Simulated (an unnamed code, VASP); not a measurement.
# MgO: VASP beside the unnamed code

Wanted: the spread between two codes on one cell, functional and k mesh. The cell is taken from a series of VASP runs on this material, whose earlier steps may have relaxed, scaled or displaced it; both programs get it as it stands.

Method: plane waves, with VASP 6.6.1 beside it; band structure at r2SCAN, single point at r2SCAN and dielectric response at r2SCAN, in the unnamed code.

### 1. Starting point

The structure is cubic, space group Fm-3m (No. 225). Conventional cell: a = 4.195 Å, b = 4.195 Å, c = 4.195 Å, α = 90.00°, β = 90.00°, γ = 90.00°. Nearest to Mg lie 6 O at 2.10 Å. O has 6 Mg at 2.10 Å nearest. Farther neighbours and most contacts between anions are not listed.

As a file:

```cif
data_structure
_symmetry_space_group_name_H-M 'P 1'
_symmetry_Int_Tables_number 1
_cell_length_a 2.9662
_cell_length_b 2.9662
_cell_length_c 2.9662
_cell_angle_alpha 60.000
_cell_angle_beta 60.000
_cell_angle_gamma 60.000
_cell_volume 18.45
loop_
_atom_site_label
_atom_site_type_symbol
_atom_site_fract_x
_atom_site_fract_y
_atom_site_fract_z
_atom_site_occupancy
Mg1 Mg 0.00000 0.00000 0.00000 1
O2 O 0.50000 0.50000 0.50000 1
```

### 2. VASP: band structure, r2SCAN

The same path points are solved in both programs, so levels can be compared one by one.

Lines of VASP's logs that name or quote its potential files are left out.

File INCAR:

```
SYSTEM = MgO
PREC = Accurate
ENCUT = 520
EDIFF = 1E-06
NELM = 100
ISMEAR = 0
SIGMA = 0.05
LREAL = .FALSE.
ALGO = Normal
METAGGA = R2SCAN
LASPH = .TRUE.
NBANDS = 16
LORBIT = 11
LWAVE = .FALSE.
LCHARG = .FALSE.
KPAR = 2
```

File POSCAR:

```
MgO
1.0
    0.0000000000      2.0973980938      2.0973980938
    2.0973980938      0.0000000000      2.0973980938
    2.0973980938      2.0973980938      0.0000000000
Mg O
1 1
Direct
    0.0000000000      0.0000000000      0.0000000000
    0.5000000000      0.5000000000      0.5000000000
```

File KPOINTS:

```
Automatic mesh
0
Gamma
8 8 8
0 0 0
```

File KPOINTS_OPT:

```
Line mode
16
Line-mode
Reciprocal
  0.00000000   0.00000000   0.00000000 GAMMA
  0.50000000   0.00000000   0.50000000 X

  0.50000000   0.00000000   0.50000000 X
  0.50000000   0.25000000   0.75000000 W

  0.50000000   0.25000000   0.75000000 W
  0.37500000   0.37500000   0.75000000 K

  0.37500000   0.37500000   0.75000000 K
  0.00000000   0.00000000   0.00000000 GAMMA

  0.00000000   0.00000000   0.00000000 GAMMA
  0.50000000   0.50000000   0.50000000 L

  0.50000000   0.50000000   0.50000000 L
  0.62500000   0.25000000   0.62500000 U

  0.62500000   0.25000000   0.62500000 U
  0.50000000   0.25000000   0.75000000 W

  0.50000000   0.25000000   0.75000000 W
  0.50000000   0.50000000   0.50000000 L

  0.50000000   0.50000000   0.50000000 L
  0.37500000   0.37500000   0.75000000 K

  0.62500000   0.25000000   0.62500000 U
  0.50000000   0.00000000   0.50000000 X
```

The projector-augmented-wave data sets are Mg and O (PBE family, release 64).

On the command line:

```console
> mpirun -np 2 vasp_std
```

Numbers of over 12 decimals in the logs are rounded to 6 here.

Log:

```text
[banner, memory and clock lines left out]
running    2 mpi-ranks, on    1 nodes
 distrk:  each k-point on    1 cores,    2 groups
 distr:  one band on    1 cores,    1 groups

 POSCAR found type information on POSCAR MgO
 POSCAR found :  2 types and       2 ions
|                                                                             |
|               ----> ADVICE to this user running VASP <----                  |
|                                                                             |
|     You enforced a specific xc type in the INCAR file but a different       |
|     [... a line on the potential file left out ...]
|     I HOPE YOU KNOW WHAT YOU ARE DOING!                                     |
|                                                                             |

 LDA part: xc-table for (None), standard interpolation
 POSCAR, INCAR and KPOINTS ok, starting setup
 FFT: planning ... GRIDC
 FFT: planning ... GRID_SOFT
 FFT: planning ... GRID
 WAVECAR not read
 entering main loop
       N       E                     dE             d eps       ncg     rms          rms(c)
DAV:   1     0.115153540797E+02    0.11515E+02   -0.44655E+03   984   0.460E+02
DAV:   2    -0.191632957035E+02   -0.30679E+02   -0.29821E+02  1296   0.120E+02
DAV:   3    -0.198377368120E+02   -0.67444E+00   -0.67418E+00  1096   0.145E+01
DAV:   4    -0.198392629515E+02   -0.15261E-02   -0.15261E-02  1184   0.793E-01
DAV:   5    -0.198392676460E+02   -0.46945E-05   -0.46945E-05  1104   0.418E-02    0.683E+00
DAV:   6    -0.160805996189E+02    0.37587E+01   -0.44293E+00  1104   0.878E+00    0.189E+00
DAV:   7    -0.161546813196E+02   -0.74082E-01   -0.23147E-01   960   0.285E+00    0.149E+00
DAV:   8    -0.161697291836E+02   -0.15048E-01   -0.10032E-01  1064   0.201E+00    0.836E-01
DAV:   9    -0.161616021879E+02    0.81270E-02   -0.24059E-02  1008   0.772E-01    0.182E-01
DAV:  10    -0.161613457007E+02    0.25649E-03   -0.11480E-03  1104   0.212E-01    0.217E-02
DAV:  11    -0.161613631964E+02   -0.17496E-04   -0.10681E-04  1096   0.486E-02    0.110E-02
DAV:  12    -0.161613677719E+02   -0.45755E-05   -0.39004E-06  1032   0.104E-02    0.692E-03
DAV:  13    -0.161613667965E+02    0.97540E-06   -0.12467E-06   536   0.635E-03
   1 F= -.16161367E+02 E0= -.16161367E+02  d E =-.344807E-26
 Start KPOINTS_OPT (optional k-point list driver)
k-point batch [1-29\160]
       N       E                     dE             ncg
DAV:   1     0.245564991613E+03   -0.82588E+04     1016
DAV:   2    -0.623567707909E+03   -0.86913E+03     1208
DAV:   3    -0.640699902481E+03   -0.17132E+02     1240
DAV:   4    -0.640739919245E+03   -0.40017E-01     1232
DAV:   5    -0.640740056716E+03   -0.13747E-03     1208
DAV:   6    -0.640740057377E+03   -0.66059E-06     1128
[...]
k-point batch [146-160\160]
       N       E                     dE             ncg
DAV:   1     0.503947867408E+04   -0.60514E+04      520
DAV:   2     0.460263121361E+04   -0.43685E+03      640
DAV:   3     0.459513396368E+04   -0.74972E+01      656
DAV:   4     0.459511534546E+04   -0.18618E-01      624
DAV:   5     0.459511527792E+04   -0.67543E-04      632
DAV:   6     0.459511527766E+04   -0.25971E-06      576
```

OUTCAR, selected parts (step 2):

```text
ion  position               nearest neighbor table
   1  0.000  0.000  0.000-   2 2.10   2 2.10   2 2.10   2 2.10   2 2.10   2 2.10
   2  0.500  0.500  0.500-   1 2.10   1 2.10   1 2.10   1 2.10   1 2.10   1 2.10

  LATTYP: Found a face centered cubic cell.
 ALAT       =     4.1947961876

 Subroutine GETGRP returns: Found 48 space group operations
 (whereof 48 operations were pure point group operations)

The static configuration has the point symmetry O_h .

 Found     29 irreducible k-points:

   k-points           NKPTS =     29   k-points in BZ     NKDIM =     29   number of bands    NBANDS=     16

   dimension x,y,z NGX =    24 NGY =   24 NGZ =   24
   dimension x,y,z NGXF=    48 NGYF=   48 NGZF=   48

   ENCUT  =  520.0 eV  38.22 Ry    6.18 a.u.   5.52  5.52  5.52*2*pi/ulx,y,z

   NELECT =       8.0000    total number of electrons

 k-points in reciprocal lattice and weights: Automatic mesh
   0.00000000  0.00000000  0.00000000       0.002
   0.12500000  0.00000000  0.00000000       0.016
   0.25000000  0.00000000  0.00000000       0.016
   0.37500000  0.00000000  0.00000000       0.016
   0.50000000  0.00000000  0.00000000       0.008
   0.12500000  0.12500000  0.00000000       0.012
   0.25000000  0.12500000  0.00000000       0.047
   0.37500000  0.12500000  0.00000000       0.047
   0.50000000  0.12500000  0.00000000       0.047
[...]
-0.37500000  0.50000000  0.12500000       0.023
  -0.25000000  0.50000000  0.25000000       0.012

 average (electrostatic) potential at core
       1 -38.1567       2 -73.1951

 E-fermi :   3.2283

 k-point     1 :       0.0000    0.0000    0.0000
  band No.  band energies     occupation
      1     -15.3971      2.00000
      2       2.8669      2.00000
      3       2.8670      2.00000
      4       2.8670      2.00000
      5       8.5965      0.00000
      6      19.7729      0.00000
      7      19.7729      0.00000
      8      19.7729      0.00000
      9      23.9536      0.00000
    ...

 k-point     2 :       0.1250    0.0000    0.0000
  band No.  band energies     occupation
      1     -15.2329      2.00000
      2       1.9349      2.00000
      3       2.7588      2.00000
      4       2.7588      2.00000
      5       9.4971      0.00000
      6      18.0969      0.00000
      7      20.1585      0.00000
      8      20.1585      0.00000
      9      24.7948      0.00000
    ...

 k-point     3 :       0.2500    0.0000    0.0000
  band No.  band energies     occupation
      1     -14.8087      2.00000
      2       0.2061      2.00000
      3       2.5093      2.00000
      4       2.5093      2.00000
      5      10.9705      0.00000
      6      16.5821      0.00000
      7      20.7198      0.00000
      8      20.7198      0.00000
      9      24.4094      0.00000
    ...

  Total        0.0003253      0.0003253      0.0003253      0.0000000      0.0000000     -0.0000000
  in kB        0.0282432      0.0282432      0.0282432      0.0000000      0.0000000     -0.0000000
  external PRESSURE =       0.0282432 kB  Pullay stress =       0.0000000 kB

  energy-cutoff  :      520.00
  volume of cell :       18.45
      direct lattice vectors                 reciprocal lattice vectors
     0.000000000  2.097398094  2.097398094    -0.238390605  0.238390605  0.238390605
     2.097398094  0.000000000  2.097398094     0.238390605 -0.238390605  0.238390605
     2.097398094  2.097398094  0.000000000     0.238390605  0.238390605 -0.238390605

 POSITION                                       TOTAL-FORCE (eV/Angst)
 -----------------------------------------------------------------------------------
      0.00000      0.00000      0.00000         0.000000      0.000000      0.000000
      2.09740      2.09740      2.09740        -0.000000     -0.000000     -0.000000
 -----------------------------------------------------------------------------------
    total drift:                               -0.000000     -0.000000      0.000000

  FREE ENERGIE OF THE ION-ELECTRON SYSTEM (eV)
  ---------------------------------------------------
  free  energy   TOTEN  =       -16.1613667965 eV

  energy  without entropy=      -16.1613667965  energy(sigma->0) =      -16.16136680

 total charge
# of ion       s       p       d       tot
------------------------------------------
    1        0.141   0.178   0.076   0.395
    2        1.545   3.595   0.000   5.140
--------------------------------------------------
tot          1.687   3.773   0.076   5.535

[... 3 further parts left out ...]
```

The run ends at a pressure of 0.00 GPa.

### 3. The unnamed code: band structure, r2SCAN

The unnamed code runs on its default PAW (the set named soft_2) files.

The same cell, functional, mesh and smearing now go to the unnamed code, which takes its cutoff from its data sets.

File input.yaml:

```yaml
crystal:
  lattice:
    - [0.0, 2.0973980938, 2.0973980938]
    - [2.0973980938, 0.0, 2.0973980938]
    - [2.0973980938, 2.0973980938, 0.0]
  atoms:
    - { symbol: Mg, position: [0.0, 0.0, 0.0] }
    - { symbol: O, position: [0.5, 0.5, 0.5] }
hamiltonian:
  xc: r2scan
  pseudopotentials: { kind: paw }
kpoints:
  mp_grid: { grid: [8, 8, 8] }
  band_path:
    path:
      - [0.0, 0.0, 0.0]
      - [0.16667, 0.0, 0.16667]
      - [0.33333, 0.0, 0.33333]
      - [0.5, 0.0, 0.5]
      - [0.5, 0.08333, 0.58333]
      - [0.5, 0.18333, 0.68333]
      - [0.5, 0.25, 0.75]
      - [0.45, 0.3, 0.75]
      - [0.40833, 0.34167, 0.75]
      - [0.35, 0.35, 0.7]
      - [0.225, 0.225, 0.45]
      - [0.075, 0.075, 0.15]
      - [0.03333, 0.03333, 0.03333]
      - [0.23333, 0.23333, 0.23333]
      - [0.4, 0.4, 0.4]
      - [0.51667, 0.46667, 0.51667]
      - [0.55833, 0.38333, 0.55833]
      - [0.60833, 0.28333, 0.60833]
      - [0.60833, 0.25, 0.64167]
      - [0.55833, 0.25, 0.69167]
      - [0.51667, 0.25, 0.73333]
      - [0.5, 0.3, 0.7]
      - [0.5, 0.38333, 0.61667]
      - [0.5, 0.48333, 0.51667]
      - [0.475, 0.475, 0.55]
      - [0.425, 0.425, 0.65]
      - [0.38333, 0.38333, 0.73333]
      - [0.59167, 0.18333, 0.59167]
      - [0.55, 0.1, 0.55]
      - [0.5, 0.0, 0.5]
    npoints: 1
scf:
  occupations: { method: gaussian, width: 0.05 }
  n_extra_bands: 7
output:
  forces: true
  stress: true
  eigenvalues: true
```

On the command line:

```console
> dft run input.yaml --threads 2 --pin off --max-ram 4608MiB --backend cpu --events-out ev --progress --plain --runs-dir out
```

Log:

```text
scf.n_extra_bands = 7 over 8 filled bands (N_el = 16.0): the run solves 15 bands
Engine: dft, aarch64-unknown-linux-gnu
Pseudopotentials: kind: paw
Pseudopotential: Mg, paw, valence charge 10, recommended cutoff 500 eV (meta_gga), Mg.paw
Pseudopotential: O, paw, valence charge 6, recommended cutoff 500 eV (meta_gga), O.paw
Functional definition: r2SCAN
  parameter k0 = 0.174
  parameter k1 = 0.065
  parameter a1 = 4.9479
  exchange = r2scan_x(k0 = k0, k1 = k1, a1 = a1)
  correlation = r2scan_c
Crystal: 2 atoms, lattice volume = 18.453 Å³
Basis set: ecut = 500 eV, 459 PW (Γ), exchange–correlation on 96×96×96 points (64 copies of the dense FFT grid, shifted against one another)
Bands: 15, of which v1, the nominal top of the filled ones, is band 8 counted from 1 (7 counted from 0)
Symmetry: 48 space group operations
Space group: Fm-3m (ITA 225), of the structure as read, at distance tolerance 2.6e-5 Å
k-points: 29 of 512
Non-local potential: Mg, projectors of the file, l = 0: 3, l = 1: 2, l = 2: 1
Non-local potential: O, projectors of the file, l = 0: 2, l = 1: 2, l = 2: 1
PAW form: soft (Blöchl's): semilocal exchange-correlation on the pseudo side does not see the compensation charge
PAW frozen core: Mg, regenerated for the run's functional (the file was generated under x = pbe(κ = 0.804, μ = 0.219515), c = pbe(β = 0.066725))
PAW frozen core: O, regenerated for the run's functional (the file was generated under x = pbe(κ = 0.804, μ = 0.219515), c = pbe(β = 0.066725))
PAW one-centre angular grid: Mg, 302 points (default); XC on 224 Gauss nodes
PAW one-centre angular grid: O, 302 points (default); XC on 160 Gauss nodes
Initial density: superposition of atomic densities (neutral atoms: chi_scale 0, normalization atom), corrected by the library's trained network
Initial wavefunctions: pseudopotential atomic-orbital guess
Functional: x = r2scan, c = r2scan; τ floored in thin density (d = 2e-4 eV/Å³)
SCF iter   1: F=—  HF=-2498.249339 eV  |F-HF|=—  |Δ(HF+E_count)|=         —  Δρ=9.84e-3  dr2=1.02e-2  dr2_τ=7.27e-2  ethr=1.77e-3  ⟨swp⟩=5.5  Hψ=2381  notcnv=0  defer=11
preconditioner: auto → none  [insulator: Δε(μ)=5.670 eV  Ē_g=24.438 eV  σ=0.050 eV  W_gap=1.00  n_scr=8 (ndim 8)  ℏωp=24.4 eV  f_vac=0.000  D(μ)=0.00/eV (n_scr^D=0)  ε∞_Penn≈2.0]
SCF iter   2: F=—  HF=-2498.334471 eV  |F-HF|=—  |Δ(HF+E_count)|=   8.51e-2  Δρ=4.75e-3  dr2=1.61e-3  dr2_τ=2.36e-4  ethr=6.40e-5  ⟨swp⟩=2.0  Hψ=1016  notcnv=0  defer=58
SCF iter   3: F=—  HF=-2498.334530 eV  |F-HF|=—  |Δ(HF+E_count)|=   5.92e-5  Δρ=9.68e-4  dr2=9.19e-5  dr2_τ=1.48e-5  ethr=1.01e-5  ⟨swp⟩=2.0  Hψ=476  notcnv=0  defer=58
SCF iter   4: F=—  HF=-2498.334525 eV  |F-HF|=—  |Δ(HF+E_count)|=   4.77e-6  Δρ=2.59e-4  dr2=8.23e-6  dr2_τ=1.23e-6  ethr=5.75e-7  ⟨swp⟩=2.1  Hψ=499  notcnv=0  defer=58
iter 5 did not close the SCF: its close was put off for the readings that it lacked (scf_convergence_deferred on its scf_iter line)
SCF iter   5: F=-2498.334523 eV  HF=-2498.334523 eV  |F-HF|=8.63e-8  |Δ(HF+E_count)|=   2.33e-6  Δρ=2.94e-5  dr2=7.17e-8  dr2_τ=2.14e-8  ethr=5.14e-8  ⟨swp⟩=2.0  Hψ=469  notcnv=0  defer=58
SCF iter   6: F=-2498.334523 eV  HF=-2498.334523 eV  |F-HF|=2.20e-10  |Δ(HF+E_count)|=   1.09e-7  Δρ=9.10e-6  dr2=3.24e-9  dr2_τ=1.17e-9  ethr=4.48e-10  ⟨swp⟩=6.9  Hψ=1825  notcnv=0
SCF 1 converged in 6 iterations: F = -2498.334523 eV  dr2 = 3.24e-9
  greatest PAW one-centre occupation: 1.000 electrons in one spin orbital (limit 2), on the Mg atom at site 0 (counted from 0), in its partial waves of l = 0
NSCF: frozen V_eff on 30 k-points
SCF converged after 6 iterations
Free energy (F): -2498.334523 eV
Harris-Foulkes:  -2498.334523 eV  (|F-HF|=2.20e-10)
Internal energy: -2498.334523 eV  (E = F + TS)
E sigma→0 (E₀):  -2498.334523 eV
Fermi energy:    10.747848 eV
--- Per-component energies (eV) ---
  E_band       = -309.804012
  E_kinetic    = 256.953787
  E_local      = -1597.234461  (includes V_loc(G=0)·N_el)
  E_nonlocal   = 142.551761
  E_hartree    = 553.457281
  E_xc         = -103.360993
  E_vxc        = -149.156541  (∫ρ·V_xc dr)
  E_paw        = -455.971082  (= ΣΔE_a)
  E_vpaw       = -79.466222  (= ΣTr[D̂ρ^β])
  E_aug_tail   = 0.001067  (compensation charges beyond the density's cutoff)
  E_vtau       = 9.633104  (kinetic-family band-sum trace: ∫τ·v_τ [+ j·A + Jᵃ·Aᵃ] dr)
  E_ewald      = -1294.673735
  E_core_change = -0.058149  (= ΣΔE_core)
  E_smearing   = -0.000000  (= −TS)
  E_closure    = 0.000000  (closes the sum)
  Σ components = -2498.334523   (vs F -2498.334523, Δ=0.00e0)
--- Forces (eV/Å), atoms counted from 1 ---
  atom   1  Mg    -0.00000000     0.00000000     0.00000000
  atom   2  O      0.00000000    -0.00000000    -0.00000000
  max |Σ_I F_I| component: 1.69e-29 eV/Å
--- Stress (GPa, compression-positive) ---
        1.166347       0.000000      -0.000000
        0.000000       1.166347       0.000000
        0.000000      -0.000000       1.166347
  P = ⅓ Tr σ = 1.1663 GPa (11.663 kbar)
--- Band table (eV; the first three rows and the last of 29) ---
  k-point 0: bands = [... 4 lower, -10.3960, 7.8703, 7.8703, 7.8703, 13.6249, 24.7670, 24.7670, 24.7670, ... 3 higher]
  k-point 1: bands = [... 4 lower, -10.2259, 6.9416, 7.7621, 7.7621, 14.5228, 23.1008, 25.1540, 25.1540, ... 3 higher]
  k-point 2: bands = [... 4 lower, -9.7870, 5.2166, 7.5123, 7.5123, 15.9960, 21.5934, 25.7401, 25.7401, ... 3 higher]
  k-point 28: bands = [... 4 lower, -8.7985, 4.8866, 4.8866, 6.0762, 20.6615, 20.6615, 21.4305, 24.7351, ... 3 higher]
```

Run time: 0.97 s. Hardware: 2 threads of Arm Neoverse V2, shared host; peak memory 0.3 GiB.

The column dr2 measures how far the density is from self-consistency, as an energy; F and HF (Harris–Foulkes) agree once it is small.

### 4. Differences

Known differences besides the potentials themselves: VASP keeps PBE cores, the unnamed code makes them for the functional; the data sets hold 16 valence electrons in the unnamed code (default PAW (the set named soft_2) files) and 8 in VASP; the cutoff is 500 eV in the unnamed code and 520 eV in VASP. Total energies have different zeros and are not compared.

Compared:

```tsv
quantity	unnamed code	VASP	difference
pressure (GPa)	1.17	0.00	+1.16
pressure without the unnamed code's Pulay correction (GPa)	1.09	0.00	+1.08
gap over the path points (eV)	5.755	5.730	+0.025
```

Levels at points of the path, from each program's valence-band top (eV; 3 filled, then empty):

```tsv
k (reciprocal lattice)	unnamed code	VASP
0.000 0.000 0.000	0.00 0.00 0.00 5.75 16.90	0.00 0.00 0.00 5.73 16.91
0.167 0.000 0.167	-1.56 -0.40 -0.40 7.66 13.76	-1.57 -0.40 -0.40 7.64 13.75
0.333 0.000 0.333	-3.46 -1.08 -1.08 10.47 11.00	-3.48 -1.09 -1.09 10.44 10.99
0.500 0.000 0.500	-4.12 -1.38 -1.38 10.06 11.26	-4.15 -1.39 -1.39 10.05 11.20
0.500 0.083 0.583	-3.99 -1.64 -1.49 10.50 11.69	-4.01 -1.65 -1.50 10.49 11.63
0.500 0.183 0.683	-3.48 -2.41 -1.73 11.83 12.99	-3.51 -2.43 -1.73 11.82 12.94
0.500 0.250 0.750	-2.98 -2.98 -1.79 12.79 12.79	-3.00 -3.00 -1.80 12.78 12.78
0.450 0.300 0.750	-3.32 -2.74 -1.58 11.96 13.35	-3.35 -2.75 -1.59 11.94 13.30
0.408 0.342 0.750	-3.49 -2.73 -1.28 11.32 13.17	-3.51 -2.74 -1.28 11.30 13.12
0.350 0.350 0.700	-3.28 -3.06 -1.10 11.32 13.56	-3.30 -3.07 -1.10 11.30 13.55
```

Among the levels compared at these points, filled levels agree within 30 meV and empty ones within 62 meV. The unnamed code's pressure holds a Pulay correction of 0.08 GPa; VASP's holds none.

### 5. What the set-up changes

Further runs change the set-up of one program: the unnamed code's method, potentials or start, or VASP's data sets, cutoff or form of LDA. The table gives the unnamed code less VASP for each quantity, since a change that brings one quantity closer may part another.

```tsv
run	pressure (GPa)	gap over the path points (eV)	pressure without the unnamed code's Pulay correction (GPa)
as above	1.2	0.025	1.1
cores kept as stored	1.1	0.027	1.1
The unnamed code's all-electron LAPW method	1.1	0.026	
The unnamed code's larger PAW set (cutoff 900 eV)	1.1	0.023	1.1
norm-conserving potentials (cutoff 1290 eV)	1.2	0.022
```

Wall times of the further runs, in the table's order: the unnamed code 0.97 s, the unnamed code 3.6 s, the unnamed code 1.7 s and the unnamed code 2.8 s, on 2 threads of Arm Neoverse V2, shared host.

(Part 1 of 2 ends here.)

[Lines on the potential files, build, host, timing and source positions are cut from VASP's logs without a mark.]

[Logs are printed without paths, hosts, clocks, repeated set-up lines and the standing remarks that a program may print on its own settings, such as how far it seeks lower states.]

[Hosts, paths, dates, database ids (printed as entryN), source tags and the programs' standing remarks are cut or masked in the printed files.]
